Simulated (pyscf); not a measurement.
Four-centre exchange: O=Ta(OH)(OH)–OH + ammonia (NH₃) -> H₂N–Ta(=O)(OH)–OH + water (H₂O)

Gas phase, singlet surface, charge 0. Bonds broken: Ta1–O2, N9–H10. Bonds formed: Ta1–N9, O2–H10. Optimised with ωB97X-D3(BJ)/def2-SVP in PySCF.

Transition state (Å):

```xyz
12

Ta    -0.7181    -0.6591    -0.1654
O      0.7983     0.8204     0.5050
O      0.1340    -2.0706     0.3238
O     -0.2618    -0.1402    -1.9539
O     -2.5360    -1.1907    -0.4483
H      1.6998     0.5595     0.7262
H      0.5051    -0.1900    -2.5283
H     -3.0481    -1.9818    -0.2646
N     -1.1918     0.3877     1.6924
H      0.0590     0.8620     1.3742
H     -1.9769     1.0387     1.7071
H     -1.2718    -0.1982     2.5236
```

One imaginary mode, 831i cm⁻¹; descent along it reached the two sides named, in the forms told below.

```csv
bond,change,reactant side (Å),saddle,product side
Ta1–O2,breaks,1.972,2.222,2.464
N9–H10,breaks,1.021,1.375,2.317
Ta1–N9,forms,2.363,2.184,2.026
O2–H10,forms,2.440,1.142,0.971
```

Electronic energies relative to the separated reactants (kcal/mol):

| level | barrier | reaction energy | reverse barrier |
|---|---|---|---|
| ωB97X-D3(BJ)/def2-TZVP | 8.0 | +11.5 | -3.5 |
| PBE/def2-TZVP | 9.4 | +12.2 | -2.8 |
| r²SCAN/def2-TZVP | 8.4 | +12.9 | -4.5 |
| B3LYP-D3(BJ)/def2-TZVP | 10.3 | +12.2 | -1.8 |
| PBE0-D3(BJ)/def2-TZVP | 8.1 | +11.5 | -3.4 |
| M06-2X/def2-TZVP | 7.3 | +11.0 | -3.7 |
| ωB97M-D3(BJ)/def2-TZVP | 10.5 | +12.1 | -1.7 |
| HF/def2-TZVP | 23.1 | +13.3 | 9.8 |

With ωB97M-D3(BJ)/def2-TZVP energies and thermal terms (ideal gas, 1 atm, RRHO with modes under 100 cm⁻¹ raised to 100, one conformer, R ln 2 for chiral ones without a mode under 150 cm⁻¹), in kcal/mol:

```
T (K)   ΔH‡   ΔG‡     ΔH     ΔG
-----  ----  ----  -----  -----
298     9.0  19.4  +11.8  +11.1
600     9.3  29.9  +12.0  +10.3
900    10.0  40.1  +12.2   +9.5
1200   10.9  50.0  +12.3   +8.5
```

On the reactant side the descent ends in an adduct with a N–Ta contact (not fully relaxed), 19.1 kcal/mol under the separated species and 27.1 kcal/mol under the saddle at ωB97X-D3(BJ)/def2-TZVP. On the product side the descent ends in an adduct with a O–Ta contact, 10.2 kcal/mol under the separated species and 6.7 kcal/mol under the saddle at ωB97X-D3(BJ)/def2-TZVP. At ωB97X-D3(BJ)/def2-TZVP, PBE, r²SCAN, B3LYP-D3(BJ), PBE0-D3(BJ), M06-2X, ωB97M-D3(BJ) the saddle lies under the separated products, which points to a path from their complex (located at ωB97X-D3(BJ) alone), and parting the products costs more than the saddle. What is counted as formed (N–Ta) is already present as a longer contact in the reactant adduct; forming that adduct is a step of its own. What is counted as broken (O–Ta) persists as a longer contact in the product adduct; parting that adduct is a step of its own. One saddle was located; it need not be the lowest between these sides. Elements past Kr carry the def2 core potentials, without spin-orbit coupling.
